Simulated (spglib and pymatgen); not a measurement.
Simulated powder pattern, Co Kα, λ = 1.79026 Å (kinematic, ideal powder, no thermal factors, no anomalous dispersion; the 14 strongest lines at most, above 1 %, up to 2θ = 90°):

```json
[
 {"2θ (°)": "34.84", "I/Imax (%)": "5.4"},
 {"2θ (°)": "50.09", "I/Imax (%)": "100"},
 {"2θ (°)": "62.46", "I/Imax (%)": "1.3"},
 {"2θ (°)": "73.55", "I/Imax (%)": "16"},
 {"2θ (°)": "84.04", "I/Imax (%)": "1.8"}
]
```

Task: Which structure gives this pattern?
(A) ZnS, P6₃mc (No. 186), a = b = 3.8089 Å, c = 12.4526 Å, α = β = 90.00°, γ = 120.00°
(B) ZnS, P6₃mc (No. 186), a = b = 3.8058 Å, c = 6.2380 Å, α = β = 90.00°, γ = 120.00°
(C) ZnS, F-43m (No. 216), a = b = c = 5.3874 Å, α = β = γ = 90.00°
(D) ZnRh, Pm-3m (No. 221), a = b = c = 2.9902 Å, α = β = γ = 90.00°

Result: D, ZnRh, Pm-3m (No. 221), a = b = c = 2.9902 Å, α = β = γ = 90.00°

Other candidates: ZnS, DFT-relaxed, Materials Project mp-10281; ZnS, DFT-relaxed, Materials Project mp-560588; ZnS, DFT-relaxed, Materials Project mp-10695.

Coordinates from mp-6938 of the Materials Project (computed, not measured). Analysis: spglib and pymatgen, 0.01 Å.
